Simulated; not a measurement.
# The stack of H-CC-H chair under graphene, shifted by two thirds of the diagonal between two gates, part 2 of 4

Aim: charge, voltage and capacitance of the stack of H-CC-H chair under graphene, shifted by two thirds of the diagonal in a field-effect set-up.

Plane-wave DFT, PBE-D3(BJ), built-in PAW (the session's first sound run).

So far. Step 2 (Relaxation): The lattice constant a goes from 2.487 to 2.492 Å.

## 3. Gated layer, added electrons 0

The slab is cut off from its images along the normal. A charged sheet stands for each gate, the layer takes the opposite charge, and a barrier ahead of the sheet keeps electrons from leaking to it. The uncharged case sets the zero; a dense mesh is needed because few carriers fill a small part of the zone.

The cell differs from the one that the last finished run ended in (c 34.743 → 41.008 Å).

Input file input.yaml:

```yaml
crystal:
  lattice:
    - [2.4924301708, 0.0, 0.0]
    - [-1.2462150854, 2.1585078451, 0.0]
    - [0.0, 0.0, 41.0082548401]
  atoms:
    - { symbol: H, position: [0.6666666667, 0.3333333333, 0.4328396824] }
    - { symbol: C, position: [0.6666666667, 0.3333333333, 0.4598825567] }
    - { symbol: C, position: [0.3333333333, 0.6666666667, 0.4711905868] }
    - { symbol: H, position: [0.3333333333, 0.6666666667, 0.4982008348] }
    - { symbol: C, position: [0.3333333333, 0.6666666667, 0.5671550904] }
    - { symbol: C, position: [0.0, 0.0, 0.5671603176] }
  periodic: [true, true, false]
  symmetry: { detect: true }
kpoints:
  mp_grid: { grid: [84, 84, 1] }
  band_path:
    path: [[0, 0, 0], [0.5, 0, 0], [0.33333333, 0.33333333, 0], [0, 0, 0]]
    npoints: 16
hamiltonian:
  xc: pbe
  dispersion: d3bj
scf:
  occupations: { method: fermi_dirac, width: 0.05 }
  convergence: { dr2_threshold: 1.0e-10 }
output:
  forces: true
  eigenvalues: true
  dos: { projected: true, e_range: [-3, 3], de: 0.01 }
  write_potential: true
  write_density: true
  volumetric_format: npy
  elf: true
external_charges:
  - { charge: 0, barrier: 10, axis: 3, height: 27.758, sigma: 0.25 }
  - { charge: 0, barrier: 10, axis: 3, height: 13.25, sigma: 0.25 }
```

Run with:

```sh
$ dft run input.yaml --threads 4 --pin off --max-ram 6144MiB --backend cpu --events-out ev --progress --plain --runs-dir out
```

Numbers of over 12 decimals in the logs are rounded to 6 here.

Log:

```text
[...]
Crystal: 6 atoms, lattice volume = 220.622 Å³
Basis set: ecut = 420 eV, 4187 PW (Γ), exchange–correlation on 36×36×576 points (8 copies of the dense FFT grid, shifted against one another)
Bands: 15, of which v1, the nominal top of the filled ones, is band 9 counted from 1 (8 counted from 0)
Symmetry: 6 space group operations
[...]
k-points: 631 of 7056 (time reversal used)
[...]
SCF iter   1: F=—  HF=-1036.408621 eV  |F-HF|=—  |Δ(HF+E_count)|=         —  Δρ=2.16e-3  dr2=4.85e-2  ethr=1.77e-3  ⟨swp⟩=12.8  Hψ=102079  notcnv=0  defer=175
[...]
SCF iter  12: F=-1036.392920 eV  HF=-1036.392920 eV  |F-HF|=4.23e-11  |Δ(HF+E_count)|=  3.09e-10  Δρ=1.70e-7  dr2=5.79e-11  ethr=1.00e-12  ⟨swp⟩=22.0  Hψ=86315  notcnv=0
SCF 1 converged in 12 iterations: F = -1036.392920 eV  dr2 = 5.79e-11
[...]
NSCF: frozen V_eff on 49 k-points
[...]
SCF converged after 12 iterations
Free energy (F): -1036.392920 eV
[...]
Internal energy: -1036.392624 eV  (E = F + TS)
E sigma→0 (E₀):  -1036.392772 eV
Entropy (-TS):   -0.000296 eV (-0.049 meV/atom)
Fermi energy:    -4.344405 eV
[...]
--- Forces (eV/Å), atoms and charges each counted from 1 ---
  atom   1  H     -0.00000000    -0.00000000    -0.00006976
  atom   2  C      0.00000000     0.00000000     0.00451140
  atom   3  C     -0.00000000    -0.00000000    -0.00753502
  atom   4  H      0.00000000     0.00000000     0.00310312
  atom   5  C      0.00000000     0.00000000     0.00016666
  atom   6  C      0.00000000    -0.00000000    -0.00021458
  external charge   1     0.00000000     0.00000000     0.00005004
  external charge   2     0.00000000     0.00000000    -0.00001834
  max |Σ_I F_I| component, the external charges' with the atoms': 6.47e-6 eV/Å
--- Band table (eV; the first three rows and the last of 631) ---
  k-point 0: bands = [... 5 lower, -7.4778, -7.4778, -4.4652, -4.4652, -1.0589, -0.3031, 1.2810, 3.2856, ... 2 higher]
  k-point 1: bands = [... 5 lower, -7.4919, -7.4851, -4.4830, -4.4728, -1.0544, -0.2991, 1.2844, 3.2867, ... 2 higher]
  k-point 2: bands = [... 5 lower, -7.5334, -7.5065, -4.5354, -4.4953, -1.0411, -0.2871, 1.2944, 3.2897, ... 2 higher]
  k-point 630: bands = [... 5 lower, -12.1431, -8.7510, -8.7187, -4.4314, -4.4296, 3.4637, 5.2473, 5.6597, ... 2 higher]
```

Run time: 74 s. Hardware: 4 threads of Arm Neoverse V2, shared host; peak memory 2.1 GiB.

This step gave:

| Quantity | Value |
| --- | --- |
| energy at zero smearing | -1036.3928 eV |
| potential beyond the upper barrier and gate, less the barrier, from the Fermi level | 4.275 eV |

Running mean over a fixed 2.7 Å (it still follows the layers) of the planar mean; beyond a gate it holds the 10 eV model barrier. The electron's electrostatic potential energy less the Fermi level by z:

| z (Å) | electron's electrostatic potential energy less the Fermi level (eV) |
| --- | --- |
| 4 | 14.4 |
| 5 | 14.4 |
| 6 | 14.4 |
| 7 | 14.4 |
| 8 | 14.4 |
| 9 | 14.4 |
| 10 | 14.4 |
| 11 | 14.4 |
| 12 | 13.8 |
| 13 | 10.3 |
| 14 | 6.64 |
| 15 | 4.43 |
| 16 | 4.21 |
| 17 | 2.59 |
| 18 | -4.56 |
| 19 | -7.54 |
| 20 | -5.86 |
| 21 | 1.48 |
| 22 | -3.24 |
| 23 | -7.64 |
| 24 | -6.85 |
| 25 | 2.13 |
| 26 | 4.23 |
| 27 | 6.47 |
| 28 | 10.2 |
| 29 | 13.7 |
| 30 | 14.3 |
| 31 | 14.3 |
| 32 | 14.3 |
| 33 | 14.3 |
| 34 | 14.3 |
| 35 | 14.3 |
| 36 | 14.3 |
| 37 | 14.3 |

The density of states has structure finer than the step of the table below, so its rows give means over 0.1 eV, whole bins alone (the curve runs from -3 to 1.99 eV). Peaks (eV: height): -2.86: 4.97, 1.56: 1.26.

Density of states against energy, zero at the Fermi level; means over each step:

| energy (eV) | density of states (states/eV a cell) |
| --- | --- |
| -2.9 | 3.37 |
| -2.8 | 3.42 |
| -2.7 | 2.15 |
| -2.6 | 2.32 |
| -2.5 | 1.46 |
| -2.4 | 1.22 |
| -2.3 | 1.05 |
| -2.2 | 0.858 |
| -2.1 | 0.759 |
| -2.0 | 0.689 |
| -1.9 | 0.634 |
| -1.8 | 0.590 |
| -1.7 | 0.552 |
| -1.6 | 0.517 |
| -1.5 | 0.487 |
| -1.4 | 0.459 |
| -1.3 | 0.432 |
| -1.2 | 0.408 |
| -1.1 | 0.385 |
| -1.0 | 0.363 |
| -0.9 | 0.343 |
| -0.8 | 0.322 |
| -0.7 | 0.303 |
| -0.6 | 0.285 |
| -0.5 | 0.266 |
| -0.4 | 0.247 |
| -0.3 | 0.231 |
| -0.2 | 0.211 |
| -0.1 | 0.0612 |
| 0.0 | 0.00858 |
| 0.1 | 0.0224 |
| 0.2 | 0.0346 |
| 0.3 | 0.0486 |
| 0.4 | 0.0617 |
| 0.5 | 0.0757 |
| 0.6 | 0.0908 |
| 0.7 | 0.107 |
| 0.8 | 0.126 |
| 0.9 | 0.146 |
| 1.0 | 0.170 |
| 1.1 | 0.199 |
| 1.2 | 0.235 |
| 1.3 | 0.287 |
| 1.4 | 0.364 |
| 1.5 | 0.581 |
| 1.6 | 0.777 |
| 1.7 | 0.520 |
| 1.8 | 0.445 |
| 1.9 | 0.404 |

Projected DOS per atom over height of the atomic layer and energy from the Fermi level. Layers: H C C H C2 from below.

Values in states/eV, 22 rows by 5 columns, each cell a mean:
```
0.00 0.00 0.00 0.00 0.20
0.00 0.00 0.00 0.00 0.31
0.00 0.00 0.00 0.00 0.21
0.00 0.00 0.00 0.00 0.12
0.00 0.00 0.00 0.00 0.08
0.00 0.00 0.00 0.00 0.06
0.00 0.00 0.00 0.00 0.04
0.00 0.00 0.00 0.00 0.02
0.00 0.00 0.00 0.00 0.01
0.00 0.07 0.07 0.00 0.00
0.00 0.10 0.10 0.00 0.02
0.00 0.11 0.11 0.00 0.03
0.00 0.12 0.12 0.00 0.05
0.00 0.13 0.13 0.00 0.06
0.00 0.14 0.14 0.00 0.08
0.00 0.15 0.15 0.00 0.10
0.00 0.16 0.16 0.00 0.12
0.00 0.18 0.18 0.00 0.16
0.01 0.20 0.21 0.01 0.23
0.06 0.31 0.31 0.06 0.29
0.33 0.60 0.61 0.33 0.23
0.51 0.80 0.83 0.51 0.24
```
Columns: height of the atomic layer (Å) from 17.8 to 23.3 (not evenly spaced); rows upwards: energy from the Fermi level (eV) from -2.98 to 1.97.

Electronic bands along the path, in eV, zero at the Fermi level:

| point | band 6 | band 7 | band 8 | band 9 | band 10 | band 11 | band 12 | band 13 |
| --- | --- | --- | --- | --- | --- | --- | --- | --- |
| Γ | -3.13 | -3.13 | -0.12 | -0.12 | 3.29 | 4.04 | 5.63 | 7.63 |
| halfway | -5.09 | -5.06 | -2.77 | -2.11 | 5.13 | 5.55 | 6.60 | 7.07 |
| M | -6.10 | -3.57 | -3.45 | -2.36 | 1.56 | 6.98 | 7.41 | 8.16 |
| halfway | -6.12 | -5.04 | -3.66 | -1.79 | 1.33 | 7.74 | 9.31 | 9.50 |
| K | -7.80 | -4.41 | -4.37 | -0.09 | -0.09 | 7.81 | 9.59 | 10.00 |
| halfway | -5.38 | -5.27 | -3.79 | -2.57 | 5.72 | 5.99 | 6.09 | 7.22 |
| Γ | -3.13 | -3.13 | -0.12 | -0.12 | 3.29 | 4.04 | 5.63 | 7.63 |

ELF in the ca plane at fractional y = 0.667, with atoms of C and H within 0.2 Å of it. It is the smooth field of the valence electrons, not physical close to the nuclei.

Ten even steps from '0' (0.00) to '9' (1.00), each cell a mean:
```
00000000000000000036764565200000135555310000
00000000000000000136764565210000135555310000
00000000000000000013433676445400146776420000
00000000000000000000112675689830256667531000
00000000000000000000002531799940255225631000
00000000000000000000002531799940255225631000
00000000000000000000012675689830257667531000
00000000000000000012333687456410146776420000
```
Columns run along c (16.0 Å, from fractional 0.25 to 0.64 of the cell), rows up along a (2.5 Å). Atoms in or near the plane, at fractional coordinates: C at (0.47, 0.33), H at (0.50, 0.33), C at (0.57, 0.33).

Electrostatic potential energy in the ca plane at fractional y = 0.667, with atoms of C and H within 0.2 Å of it. With pseudopotentials it is smooth inside the atoms' cores, unlike the true potential.

Ten even steps from '0' (-51 eV) to '9' (10 eV), each cell a mean:
```
99999999988888888888877667788888877667788888
99999999988888888888877667788888877667788888
99999999988888888888887666778888877657788888
99999999988888888888887631466788875225788888
99999999988888888888887500132688873003788888
99999999988888888888887500131688873002788888
99999999988888888888887631466788875215788888
99999999988888888888887766778888877556788888
```
Columns run along c (16.0 Å, from fractional 0.25 to 0.64 of the cell; values clipped at the 3rd and 97th percentile), rows up along a (2.5 Å). Atoms in or near the plane, at fractional coordinates: C at (0.47, 0.33), H at (0.50, 0.33), C at (0.57, 0.33).

Valence density in the ca plane at fractional y = 0.667, with atoms of C and H within 0.2 Å of it. It is the smooth field of the valence electrons, not physical close to the nuclei.

Ten even steps from '0' (0.0 e/Å³) to '9' (1.8 e/Å³), each cell a mean:
```
00000000000000000000012343100000002442000000
00000000000000000000012343100000002442000000
00000000000000000000011354210000013553100000
00000000000000000000001488542100014884100000
00000000000000000000001499987200015995100000
00000000000000000000001499987200015995100000
00000000000000000000001478542100014884100000
00000000000000000000001355211000013563100000
```
Columns run along c (16.0 Å, from fractional 0.25 to 0.64 of the cell), rows up along a (2.5 Å). Atoms in or near the plane, at fractional coordinates: C at (0.47, 0.33), H at (0.50, 0.33), C at (0.57, 0.33).

There is no gap.

## 4. Gated layer, added electrons 0.5×10¹³ per cm²

Changes to input.yaml since step 3:

```diff
@@ -14,2 +14,3 @@
   symmetry: { detect: true }
+total_charge: -0.00269
 kpoints:
@@ -28,3 +29,2 @@
   eigenvalues: true
-  dos: { projected: true, e_range: [-3, 3], de: 0.01 }
   write_potential: true
@@ -32,5 +32,6 @@
   volumetric_format: npy
-  elf: true
 external_charges:
   - { charge: 0, barrier: 10, axis: 3, height: 27.758, sigma: 0.25 }
+  - { charge: 0.001345, axis: 3, height: 29.258, sigma: 0.5 }
   - { charge: 0, barrier: 10, axis: 3, height: 13.25, sigma: 0.25 }
+  - { charge: 0.001345, axis: 3, height: 11.75, sigma: 0.5 }
```

Log:

```text
[...]
Crystal: 6 atoms, lattice volume = 220.622 Å³
Basis set: ecut = 420 eV, 4187 PW (Γ), exchange–correlation on 36×36×576 points (8 copies of the dense FFT grid, shifted against one another)
Bands: 16, of which v1, the nominal top of the filled ones, is band 9 counted from 1 (8 counted from 0)
Symmetry: 6 space group operations
[...]
k-points: 631 of 7056 (time reversal used)
[...]
SCF iter   1: F=—  HF=-1039.199680 eV  |F-HF|=—  |Δ(HF+E_count)|=         —  Δρ=5.85e-2  dr2=7.82e0  ethr=3.10e-3  ⟨swp⟩=14.1  Hψ=116833  notcnv=0  defer=13
[...]
SCF iter  14: F=-1036.404149 eV  HF=-1036.404149 eV  |F-HF|=7.00e-11  |Δ(HF+E_count)|=  1.54e-10  Δρ=1.44e-7  dr2=2.30e-11  ethr=1.00e-12  ⟨swp⟩=24.3  Hψ=109680  notcnv=0
SCF 1 converged in 14 iterations: F = -1036.404149 eV  dr2 = 2.30e-11
[...]
SCF converged after 14 iterations
Free energy (F): -1036.404149 eV
[...]
Internal energy: -1036.403925 eV  (E = F + TS)
E sigma→0 (E₀):  -1036.404037 eV
Entropy (-TS):   -0.000224 eV (-0.037 meV/atom)
Fermi energy:    -3.987398 eV
[...]
--- Forces (eV/Å), atoms and charges each counted from 1 ---
  atom   1  H     -0.00000000    -0.00000000    -0.00405290
  atom   2  C      0.00000000     0.00000000     0.01651620
  atom   3  C      0.00000000    -0.00000000    -0.01328004
  atom   4  H     -0.00000000     0.00000000     0.00116794
  atom   5  C      0.00000000     0.00000000     0.00005110
  atom   6  C      0.00000000    -0.00000000    -0.00043642
  external charge   1     0.00000000     0.00000000     0.00005204
  external charge   2     0.00000000     0.00000000    -0.00003037
  external charge   3     0.00000000     0.00000000    -0.00001967
  external charge   4     0.00000000     0.00000000     0.00003037
  max |Σ_I F_I| component, the external charges' with the atoms': 1.74e-6 eV/Å
--- Band table (eV; the first three rows and the last of 631) ---
  k-point 0: bands = [... 5 lower, -7.2240, -7.2240, -4.2379, -4.2379, -0.8685, -0.1234, 1.4659, 3.4348, ... 3 higher]
  k-point 1: bands = [... 5 lower, -7.2380, -7.2312, -4.2557, -4.2455, -0.8640, -0.1193, 1.4694, 3.4359, ... 3 higher]
  k-point 2: bands = [... 5 lower, -7.2796, -7.2527, -4.3081, -4.2680, -0.8507, -0.1073, 1.4797, 3.4389, ... 3 higher]
  k-point 630: bands = [... 5 lower, -11.9160, -8.5224, -8.4970, -4.1806, -4.1789, 3.6874, 5.4761, 5.8855, ... 3 higher]
```

It took 85 s on 4 threads; peak memory 2.1 GiB.

This step gave:

| Quantity | Value |
| --- | --- |
| energy at zero smearing | -1036.4040 eV |
| potential beyond the upper barrier and gate, less the barrier, from the Fermi level | 3.948 eV |

The electronic bands at the labelled points (eV, zero at the Fermi level):

| point | band 6 | band 7 | band 8 | band 9 | band 10 | band 11 | band 12 | band 13 |
| --- | --- | --- | --- | --- | --- | --- | --- | --- |
| Γ | -3.24 | -3.24 | -0.25 | -0.25 | 3.12 | 3.86 | 5.45 | 7.42 |
| halfway | -5.19 | -5.19 | -2.90 | -2.24 | 4.96 | 5.39 | 6.46 | 6.95 |
| M | -6.23 | -3.71 | -3.58 | -2.46 | 1.45 | 6.87 | 7.28 | 8.03 |
| halfway | -6.25 | -5.17 | -3.80 | -1.89 | 1.22 | 7.61 | 9.18 | 9.39 |
| K | -7.93 | -4.54 | -4.51 | -0.19 | -0.19 | 7.67 | 9.46 | 9.87 |
| halfway | -5.51 | -5.38 | -3.92 | -2.70 | 5.54 | 5.85 | 5.99 | 7.07 |
| Γ | -3.24 | -3.24 | -0.25 | -0.25 | 3.12 | 3.86 | 5.45 | 7.42 |

Against the uncharged case this takes +0.36 V.

## 5. Gated layer, added electrons -0.5×10¹³ per cm²

Changes to input.yaml since step 4:

```diff
@@ -14,3 +14,3 @@
   symmetry: { detect: true }
-total_charge: -0.00269
+total_charge: 0.00269
 kpoints:
@@ -34,4 +34,4 @@
   - { charge: 0, barrier: 10, axis: 3, height: 27.758, sigma: 0.25 }
-  - { charge: 0.001345, axis: 3, height: 29.258, sigma: 0.5 }
+  - { charge: -0.001345, axis: 3, height: 29.258, sigma: 0.5 }
   - { charge: 0, barrier: 10, axis: 3, height: 13.25, sigma: 0.25 }
-  - { charge: 0.001345, axis: 3, height: 11.75, sigma: 0.5 }
+  - { charge: -0.001345, axis: 3, height: 11.75, sigma: 0.5 }
```

Log:

```text
[...]
Crystal: 6 atoms, lattice volume = 220.622 Å³
Basis set: ecut = 420 eV, 4187 PW (Γ), exchange–correlation on 36×36×576 points (8 copies of the dense FFT grid, shifted against one another)
Bands: 15, of which v1, the nominal top of the filled ones, is band 9 counted from 1 (8 counted from 0)
Symmetry: 6 space group operations
[...]
k-points: 631 of 7056 (time reversal used)
[...]
--- Band table (eV; the first three rows and the last of 631) ---
  k-point 0: bands = [... 5 lower, -7.7060, -7.7060, -4.7210, -4.7210, -1.2627, -0.4732, 1.0882, 3.1180, ... 2 higher]
  k-point 1: bands = [... 5 lower, -7.7201, -7.7133, -4.7388, -4.7286, -1.2582, -0.4692, 1.0916, 3.1190, ... 2 higher]
  k-point 2: bands = [... 5 lower, -7.7616, -7.7347, -4.7912, -4.7511, -1.2449, -0.4572, 1.1014, 3.1218, ... 2 higher]
  k-point 630: bands = [... 5 lower, -12.3984, -9.0032, -8.9678, -4.6581, -4.6564, 3.2163, 5.0117, 5.4179, ... 2 higher]
[key lines of the parts left out:]
SCF converged after 15 iterations
Free energy (F): -1036.380816 eV
Fermi energy:    -4.662129 eV
```

Elapsed: 84 s, on 4 threads; peak memory 2.1 GiB.

Against the uncharged case this takes -0.32 V.

## 6. Gated layer, added electrons 2×10¹³ per cm²

Changes to input.yaml since step 5:

```diff
@@ -14,3 +14,3 @@
   symmetry: { detect: true }
-total_charge: 0.00269
+total_charge: -0.01076
 kpoints:
@@ -34,4 +34,4 @@
   - { charge: 0, barrier: 10, axis: 3, height: 27.758, sigma: 0.25 }
-  - { charge: -0.001345, axis: 3, height: 29.258, sigma: 0.5 }
+  - { charge: 0.00538, axis: 3, height: 29.258, sigma: 0.5 }
   - { charge: 0, barrier: 10, axis: 3, height: 13.25, sigma: 0.25 }
-  - { charge: -0.001345, axis: 3, height: 11.75, sigma: 0.5 }
+  - { charge: 0.00538, axis: 3, height: 11.75, sigma: 0.5 }
```

Log:

```text
[...]
Crystal: 6 atoms, lattice volume = 220.622 Å³
Basis set: ecut = 420 eV, 4187 PW (Γ), exchange–correlation on 36×36×576 points (8 copies of the dense FFT grid, shifted against one another)
Bands: 16, of which v1, the nominal top of the filled ones, is band 9 counted from 1 (8 counted from 0)
Symmetry: 6 space group operations
[...]
k-points: 631 of 7056 (time reversal used)
[...]
--- Band table (eV; the first three rows and the last of 631) ---
  k-point 0: bands = [... 5 lower, -6.4062, -6.4062, -3.6200, -3.6200, -0.3456, 0.4454, 1.9975, 3.8476, ... 3 higher]
  k-point 1: bands = [... 5 lower, -6.4203, -6.4135, -3.6378, -3.6276, -0.3412, 0.4495, 2.0013, 3.8486, ... 3 higher]
  k-point 2: bands = [... 5 lower, -6.4619, -6.4349, -3.6902, -3.6501, -0.3280, 0.4616, 2.0126, 3.8514, ... 3 higher]
  k-point 630: bands = [... 5 lower, -11.2980, -7.8936, -7.8896, -3.3758, -3.3746, 4.3053, 6.1383, 6.5245, ... 3 higher]
[key lines of the parts left out:]
SCF converged after 14 iterations
Free energy (F): -1036.432369 eV
Fermi energy:    -2.967670 eV
```

Elapsed: 86 s, on 4 threads; peak memory 2.1 GiB; 5.7 min of CPU time.

The electronic bands at the labelled points (eV, zero at the Fermi level):

| point | band 6 | band 7 | band 8 | band 9 | band 10 | band 11 | band 12 | band 13 |
| --- | --- | --- | --- | --- | --- | --- | --- | --- |
| Γ | -3.44 | -3.44 | -0.65 | -0.65 | 2.62 | 3.41 | 4.97 | 6.82 |
| halfway | -5.59 | -5.39 | -3.30 | -2.65 | 4.43 | 5.01 | 6.10 | 6.71 |
| M | -6.63 | -4.10 | -3.98 | -2.68 | 1.23 | 6.66 | 6.87 | 7.63 |
| halfway | -6.65 | -5.57 | -4.20 | -2.11 | 1.01 | 7.21 | 8.77 | 9.17 |
| K | -8.33 | -4.93 | -4.92 | -0.41 | -0.41 | 7.27 | 9.11 | 9.49 |
| halfway | -5.90 | -5.61 | -4.32 | -3.10 | 4.99 | 5.50 | 5.78 | 6.68 |
| Γ | -3.44 | -3.44 | -0.65 | -0.65 | 2.62 | 3.41 | 4.97 | 6.82 |

Against the uncharged case this takes +1.38 V.

## 7. Gated layer, added electrons -2×10¹³ per cm²

Changes to input.yaml since step 6:

```diff
@@ -14,3 +14,3 @@
   symmetry: { detect: true }
-total_charge: -0.01076
+total_charge: 0.01076
 kpoints:
@@ -34,4 +34,4 @@
   - { charge: 0, barrier: 10, axis: 3, height: 27.758, sigma: 0.25 }
-  - { charge: 0.00538, axis: 3, height: 29.258, sigma: 0.5 }
+  - { charge: -0.00538, axis: 3, height: 29.258, sigma: 0.5 }
   - { charge: 0, barrier: 10, axis: 3, height: 13.25, sigma: 0.25 }
-  - { charge: 0.00538, axis: 3, height: 11.75, sigma: 0.5 }
+  - { charge: -0.00538, axis: 3, height: 11.75, sigma: 0.5 }
```

Log:

```text
[...]
Crystal: 6 atoms, lattice volume = 220.622 Å³
Basis set: ecut = 420 eV, 4187 PW (Γ), exchange–correlation on 36×36×576 points (8 copies of the dense FFT grid, shifted against one another)
Bands: 15, of which v1, the nominal top of the filled ones, is band 9 counted from 1 (8 counted from 0)
Symmetry: 6 space group operations
[...]
k-points: 631 of 7056 (time reversal used)
[...]
--- Band table (eV; the first three rows and the last of 631) ---
  k-point 0: bands = [... 5 lower, -8.3843, -8.3843, -5.4975, -5.4975, -1.8859, -0.9863, 0.5062, 2.6094, ... 2 higher]
  k-point 1: bands = [... 5 lower, -8.3984, -8.3916, -5.5153, -5.5051, -1.8814, -0.9824, 0.5094, 2.6100, ... 2 higher]
  k-point 2: bands = [... 5 lower, -8.4399, -8.4130, -5.5677, -5.5276, -1.8681, -0.9707, 0.5187, 2.6117, ... 2 higher]
  k-point 630: bands = [... 5 lower, -13.1732, -9.7674, -9.7238, -5.3326, -5.3312, 2.4665, 4.3007, 4.6866, ... 2 higher]
[key lines of the parts left out:]
SCF converged after 14 iterations
Free energy (F): -1036.339957 eV
Fermi energy:    -5.511612 eV
```

Elapsed: 88 s, on 4 threads; peak memory 2.1 GiB.

Against the uncharged case this takes -1.17 V.

[end of part 2 of 4]

[Logs are printed without paths, hosts, clocks, repeated set-up lines and the standing remarks that a program may print on its own settings, such as how far it seeks lower states.]

[Hosts, paths, dates, database ids (printed as entryN), source tags and the programs' standing remarks are cut or masked in the printed files.]

[Maps of the electrostatic potential energy from the program leave out the sawtooth potential of an applied field or a dipole correction, so their vacuum need not be flat; planar profiles and work functions include it.]
